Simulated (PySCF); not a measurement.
Positional isomers: butadiene amino+boryl. All species are isolated molecules in the gas phase. One relaxed conformer stands for each flexible species; it need not be the lowest. Strings in code marks are SMILES.

The four lowest singlet excitations (Tamm–Dancoff). Computed with B3LYP-D3(BJ)/def2-TZVP // PBE0-D4/def2-TZVP (PySCF). B3LYP has the VWN-RPA correlation part, as in Gaussian. Excitations are Tamm–Dancoff values on a coarser integration grid. The basis has no diffuse functions, so Rydberg states are missing or too high.

```
state  energy (eV)  wavelength (nm)  oscillator strength
-----  -----------  ---------------  -------------------
S1            4.60              270                0.158
S2            5.18              240                0.154
S3            5.46              227                0.266
S4            5.94              209                0.043
```

Q: Which member gives these states?
(A) `B/C(C=C)=C\N`
(B) `BC(=C)/C=C/N`
(C) `B/C=C(\N)C=C`
(D) `B/C(C=C)=C/N`

A: D, `B/C(C=C)=C/N`
